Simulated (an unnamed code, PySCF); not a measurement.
Gas-phase reaction (SMILES): COB(C)C + Cl (HCl) -> CB(C)Cl [chloro(dimethyl)borane] + CO (CH4O); hydrogen chloride cleaves one B-O bond, a model of a ligand-exchange step.

Geometries: B3LYP-D3(BJ)/def2-TZVP minima from the unnamed code, one conformer each, not searched for the lowest. Cores are frozen in the correlated levels unless marked. Spin-orbit coupling is left out. No relativistic terms. Basis-set limits of correlation are two-point, X^-3; Hartree-Fock from the larger set. Thermal terms are rigid-rotor harmonic-oscillator values from B3LYP-D3(BJ) frequencies (unnamed code or PySCF) at 298.15 K and 1 atm. 1 Eh = 627.5095 kcal/mol.

| species | E, CCSD(T)/CBS(cc-pV(T+d)Z,cc-pV(Q+d)Z) (unnamed code) (Eh) | E, PBE/def2-TZVPD (unnamed code) (Eh) | H - E (Eh) |
|---|---|---|---|
| COB(C)C | -219.58883 | -219.65035 | 0.12836 |
| Cl (HCl) | -460.37849 | -460.62833 | 0.01000 |
| CB(C)Cl | -564.34147 | -564.63358 | 0.08494 |
| CO (CH4O) | -115.60979 | -115.63215 | 0.05533 |

Question: Work out ΔE and ΔH at 298.15 K at the first level, then ΔH at the second.

Answer: 
1. ΔE = [(-564.34147) + (-115.60979)] - [(-219.58883) + (-460.37849)] = 0.01606 Eh = 10.1 kcal/mol at CCSD(T)/CBS(cc-pV(T+d)Z,cc-pV(Q+d)Z).
2. The terms H - E add up to 0.00191 Eh, so ΔH = (0.01606 + (0.00191))×627.5095 = 11.3 kcal/mol.
3. At PBE/def2-TZVPD the same steps give ΔE = 8.1 and ΔH = 9.3 kcal/mol, a shift of -2.0 from the first level.
4. These values are not checked against measurement here, since the tables used lack a sound gas-phase enthalpy of formation for at least one species.
